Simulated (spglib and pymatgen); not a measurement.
Consider the following.

```cif
data_Co7Hf2
_chemical_formula_sum 'Hf2 Co7'
_space_group_name_H-M_alt 'P 1'
_space_group_IT_number 1
_cell_length_a 4.73313
_cell_length_b 4.73313
_cell_length_c 6.26333
_cell_angle_alpha 97.832
_cell_angle_beta 97.832
_cell_angle_gamma 120.897
loop_
_space_group_symop_operation_xyz
  'x, y, z'
loop_
_atom_site_label
_atom_site_type_symbol
_atom_site_fract_x
_atom_site_fract_y
_atom_site_fract_z
_atom_site_occupancy
Hf1 Hf 0.89965 0.89965 0.23186 1
Hf2 Hf 0.10035 0.10035 0.76814 1
Co1 Co 0.50000 0.00000 0.50000 1
Co2 Co 0.00000 0.50000 0.50000 1
Co3 Co 0.45510 0.79116 0.84506 1
Co4 Co 0.54490 0.20884 0.15494 1
Co5 Co 0.20884 0.54490 0.15494 1
Co6 Co 0.79116 0.45510 0.84506 1
Co7 Co 0.50000 0.50000 0.50000 1
```

Task: Determine the space group and list the independent atoms.

Result: Monoclinic, point group 2/m, Pearson symbol mS18; the primitive cell holds 9 atoms. Sites, in one of the equivalent choices of origin:

Space group C2/m (No. 12); a = 4.669 Å, b = 8.235 Å, c = 6.263 Å, α = γ = 90.00°, β = 106.04°

```tsv
atom	site	symmetry	x	y	z
Hf	4i	m	0.1004	0.0000	0.7681
Co	4f	-1	0.2500	0.2500	0.5000
Co	8j	1	0.3769	0.1680	0.1549
Co	2d	2/m	0.0000	0.5000	0.5000
```

Coordinates from mp-1079776 of the Materials Project (computed, not measured). Analysis: spglib and pymatgen, 0.01 Å.
